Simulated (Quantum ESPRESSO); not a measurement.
Field gradients of Cs₂RbInF₆ from PBE PAW (JTH datasets; density from pw.x of a modified build of Quantum ESPRESSO, gradients reconstructed from it by a script), 22.5 Ha, k-mesh 4×4×4 through Γ:

```yaml
crystal:
  lattice:
    - [0.00000, 4.81926, 4.81926]
    - [4.81926, 0.00000, 4.81926]
    - [4.81926, 4.81926, 0.00000]
  atoms:
    - { symbol: Cs, position: [0.75000, 0.75000, 0.75000] }
    - { symbol: Cs, position: [0.25000, 0.25000, 0.25000] }
    - { symbol: Rb, position: [0.50000, 0.50000, 0.50000] }
    - { symbol: In, position: [0.00000, 0.00000, 0.00000] }
    - { symbol: F, position: [0.78057, 0.21943, 0.21943] }
    - { symbol: F, position: [0.21943, 0.78057, 0.78057] }
    - { symbol: F, position: [0.21943, 0.78057, 0.21943] }
    - { symbol: F, position: [0.78057, 0.21943, 0.78057] }
    - { symbol: F, position: [0.21943, 0.21943, 0.78057] }
    - { symbol: F, position: [0.78057, 0.78057, 0.21943] }
```
Geometry: a computed entry of the Materials Project; it was not checked against measured cells. It is Cs2RbInF6 in Fm-3m; whether this form has been observed was not checked. Stability against distortions was not tested.

Vzz is the sum of three terms, each taken along its main axis: the smooth valence density, the ions (nucleus and frozen core) with the augmentation charges of all other spheres, and the all-electron minus smooth density in the atom's own sphere. The split hangs on the datasets.  Cores are frozen. Against all-electron runs on small test molecules, this scheme's |Vzz| missed by −6 to +4 % (−29 % in KF) on F.

```tsv
site	smooth valence density	ions and other spheres	own sphere	Vzz (a.u.)
F (atoms 5, 6, 7, 8, 9, 10)	-0.223	0.359	(withheld)	(withheld)
```

Q: What belongs in the gaps?

A: 
- F (atoms 5, 6, 7, 8, 9, 10), own sphere: 0.617
- F (atoms 5, 6, 7, 8, 9, 10), Vzz (a.u.): 0.753
